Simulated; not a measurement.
Species: ScI, charge 0, multiplicity 1. 
Geometry from a B3LYP-D3(BJ)/def2-TZVP optimisation:
SMILES: [I][Sc]
```xyz
2

Sc     0.0000     0.0000    -1.8694
I      0.0000     0.0000     0.7407
```
Charge 0, spin multiplicity 1.

Quantity: vertical electron affinity (to the doublet state of charge -1; a negative value means that the extra electron is unbound and the number depends on the basis; each state is the SCF solution reached for its spin; the UHF <S^2> is 1.33 for the doublet (pure: 0.75); for the doublet the Hartree-Fock reference is unstable and T1 is 0.093; for the singlet the Hartree-Fock reference is unstable and T1 is 0.021), in eV. Correlated levels leave the core frozen unless marked. UHF or UKS for open shells. Spin-orbit coupling is left out. Frozen are the shells of the preceding noble gas and the d and f shells that filled before the atom's block. In def2 rows, elements after Kr have scalar-relativistic effective core potentials. Anions need diffuse functions: def2-D sets add few. 

```csv
level,program,vertical electron affinity (eV)
SVWN5/def2-TZVPD,unnamed code,1.25
r2SCAN/def2-TZVPD,unnamed code,1.54
B3LYP/def2-TZVPD,unnamed code,1.35
PBE0/def2-TZVPD,unnamed code,1.42
BHLYP/def2-TZVPD,unnamed code,1.41
CAM-B3LYP/def2-TZVPD,unnamed code,1.37
wB97M-V/def2-TZVPD,unnamed code,1.19
wB97X-V/def2-TZVPD,unnamed code,1.28
wB97X/def2-TZVPD,unnamed code,1.26
CCSD/def2-SVPD,unnamed code,1.17
CCSD/def2-TZVPPD,unnamed code,1.17
CCSD/def2-QZVPPD,unnamed code,1.24
CCSD(T)/def2-SVPD,unnamed code,1.13
CCSD(T)/def2-TZVPPD,unnamed code,1.14
```
